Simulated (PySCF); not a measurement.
Gas-phase reaction: 2 HCOOH → CH3CHO (ethanal) + 3 O

Computed with PySCF and rigid-rotor harmonic-oscillator thermochemistry at 1 bar. 'Table' is the NASA 1993 thermochemical table (part measured, part estimated). † marks an energy on the PBE0/def2-TZVP geometry and frequencies; other levels use their own. MP2 freezes the core. Open shells (unrestricted): O (multiplicity 3, electronic degeneracy 9); the rest are closed-shell singlets. Spin-orbit splitting is ignored; it lowers the true energy and changes the entropy of O. MP2 isn't extrapolated to the basis-set limit; its ΔH°(298 K) is 1320.9 kJ in def2-SVP and 1386.6 kJ in def2-TZVPP. The harmonic model lacks anharmonicity and excited electronic states, which grow with temperature; levels with a mode under 35 cm⁻¹ are left out. Internal rotation in HCOOH, CH3CHO (ethanal) is treated as a harmonic vibration of one conformer, which makes the entropy rough.

| level | ΔH°(298 K), kJ | minus table | ΔG°(600 K), kJ |
|---|---|---|---|
| table | 1338.5 | - | 1186.3 |
| BLYP/def2-TZVP† | 1372.9 | 34.4 | 1219.4 |
| HF/def2-TZVP† | 690.0 | -648.5 | 536.4 |
| M06-2X/def2-TZVP† | 1341.9 | 3.4 | 1188.4 |
| MP2/def2-SVP† | 1320.9 | -17.6 | 1167.4 |
| PBE/def2-TZVP† | 1434.5 | 96.0 | 1281.0 |
| PBE0/def2-SVP† | 1341.8 | 3.3 | 1188.3 |
| PBE0/def2-TZVP | 1320.2 | -18.3 | 1166.6 |
| LDA/def2-TZVP† | 1712.5 | 374.0 | 1559.0 |
| ωB97M-V/def2-TZVP† | 1337.9 | -0.6 | 1184.4 |
| ωB97X-V/def2-TZVP† | 1330.6 | -7.9 | 1177.1 |
